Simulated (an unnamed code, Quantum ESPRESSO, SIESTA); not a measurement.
# Tc3Pt (P1, 4 atoms in the cell) computed with different codes at matched settings

Self-consistent single point.

```xyz
4
Lattice="2.7623 0.0000 0.0000 -1.3812 2.3922 0.0000 0.0000 0.0000 8.9557" Properties=species:S:1:pos:R:3 pbc="T T T"
Tc     0.0400     0.0172     0.0033
Tc    -0.0120     1.5641     6.7877
Tc    -0.0294     1.6020     2.1095
Pt     0.0014     0.0063     4.5331
```

Shared settings, as the unnamed code writes them: kpoints.mp_grid.grid = 9 9 3; scf.occupations.method = fermi_dirac; scf.occupations.width = 0.1 eV. Potentials and cutoffs stand in the table.

```csv
code,model,pressure (GPa),largest force (eV/Å),cutoff
SIESTA,"GGA PBEsol, numerical atomic orbitals DZP, PseudoDojo PBEsol standard norm-conserving potentials (rewritten from UPF to PSML)",-7.81,1.240,grid 400 Ry
unnamed code,"PBEsol, PAW files",-10.33,0.918,default
Quantum ESPRESSO,"PBEsol, GBRV 1.5 ultrasoft (PBESOL) pseudopotentials",-11.09,0.918,40 Ry
```

Size of the force on each atom (eV/Å): Sizes of forces hide their directions.

```json
[
 {"code": "SIESTA", "Tc1": "0.374", "Tc2": "0.278", "Tc3": "1.240", "Pt4": "0.760"},
 {"code": "unnamed code", "Tc1": "0.256", "Tc2": "0.282", "Tc3": "0.918", "Pt4": "0.558"},
 {"code": "Quantum ESPRESSO", "Tc1": "0.257", "Tc2": "0.284", "Tc3": "0.918", "Pt4": "0.555"}
]
```

On the unnamed code's run: spin-orbit coupling is off. Spin polarisation is off.

The spread over the programs that give each value: pressure within 3.28 GPa; largest force within 0.322 eV/Å.

SIESTA uses small atom-centred bases, whose incompleteness enters pressures, forces and empty levels differently from a plane-wave cutoff. The unnamed code's pressure is given at a fixed set of plane waves, as the other plane-wave codes print theirs. In the pressure, SIESTA (by 2.90) lies more than 1 GPa from the median of the plane-wave programs. In the force vectors, SIESTA (by 0.326) lies more than 0.08 eV/Å from the median of the plane-wave programs.

On the base mesh (8 8 2) the same programs gave: the unnamed code pressure -10.30 GPa; Quantum ESPRESSO pressure -11.06 GPa; SIESTA pressure -7.83 GPa.

The starting cell comes from a database of computed structures (which also holds hypothetical and non-ambient phases and stackings), without a prior relaxation at this level. Its atoms were displaced at random from the sites of space group no. 187.

Keys are those of the unnamed code.
